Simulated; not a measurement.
System: MoS2 (layers cut from the bulk crystal).

The cell holds 6 atoms: 4 S and 2 Mo. Its edges and angles: a = 3.116 Å, b = 3.116 Å, c = 41.100 Å, α = 90.0°, β = 90.0°, γ = 120.0°. It derives from MoS2. Regions: layer 1, 3 atoms (2 S and 1 Mo); layer 2, 3 atoms (2 S and 1 Mo). Vacuum lies along c.

```xyz
6
Lattice="3.1159 0.0000 0.0000 -1.5580 2.6985 0.0000 0.0000 0.0000 41.1000" Properties=species:S:1:pos:R:3
S     1.9475    0.6746   16.0826
Mo   -1.1685    2.4736   17.6451
S     1.9475    0.6746   19.2068
S    -1.1685    2.4736   21.8938
Mo    0.3895    1.5741   23.4532
S    -1.1685    2.4736   25.0174
```

The structure was relaxed with PBEsol-D3(BJ). In the band run's own cell and settings the largest force is 0.10 eV/Å. The runs that relaxed it are not among those shown. PAW set soft_2, made with PBE.

Gaps computed with an electronic-structure code without a self-energy: PBEsol 0.99 eV and PBEsol+SOC 0.97 eV.

What gap should G0W0 on PBEsol give (9×9×1 mesh, 459 empty bands, screening to 70 eV, default PAW files)?

About 1.56 eV: on its mesh the run moves the gap from 1.06 eV by +0.57 eV, and the mesh misses the edges by 0.07 eV. Bands and cutoff are finite, so the gap is not at the basis limit. The miss can reach some tenths of an eV and take either sign; the mesh is an error of its own. The mesh in the plane is coarse for a sheet; gap and any exciton binding can still move on denser ones. The many-body steps are scalar-relativistic: spin-orbit coupling is not in them.

Wall times in the study that this comes from, which may hold more runs than are used here (MoS2, 6 atoms, k-mesh 9×9×1, cutoff 420 eV), all on 1 × NVIDIA H100 80GB HBM3 (shared by up to 6 runs) with 3 threads of AMD EPYC 7R13 (Zen 3), shared host:

| run | level | empty bands | screening cutoff | frequencies | wall time |
| --- | --- | --- | --- | --- | --- |
| SCF and bands | PBEsol | – | – | – | 12 s |
| G0W0 | PBEsol | 459 | 70 eV | contour deformation | 2.3 min |
| SCF and bands | PBEsol, spin-orbit | – | – | – | 11 s |

[Paths, hosts, dates, memory and timing lines, banners, echoed tables and standing remarks are left out of the program output.]

[Logs are printed without paths, hosts, clocks, repeated set-up lines and the standing remarks that a program may print on its own settings, such as how far it seeks lower states.]

[Runs of the session that timed out or met a known fault of the program may be left out.]

[Cells called generated may have been cut or substituted from an entry of the Crystallography Open Database or the Materials Project.]

[Hosts, paths, dates, database ids (printed as entryN), source tags and the programs' standing remarks are cut or masked in the printed files.]
